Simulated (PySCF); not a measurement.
ZrOBr, SMILES [O]=[Zr][Br] (connectivity only; charge and spin as stated), neutral, multiplicity 2.

The structure is a stationary point at PBE0-D3(BJ)/def2-TZVP. The spin state was assumed, not searched. The def2 effective core potentials stand for the cores of Zr; spin–orbit coupling is left out.

All values below come from PySCF with PBE0-D3(BJ)/def2-TZVP.

Frequencies are harmonic and unscaled.

Computed vibrational spectrum:
```csv
mode,ν (cm⁻¹),IR (km/mol),moving atoms (share of kinetic energy)
1,154,4.0,"O 73 %, Br 17 %, Zr 10 %"
2,283,52.4,"Zr 50 %, Br 47 %"
3,990,229.9,"O 85 %, Zr 15 %"
```
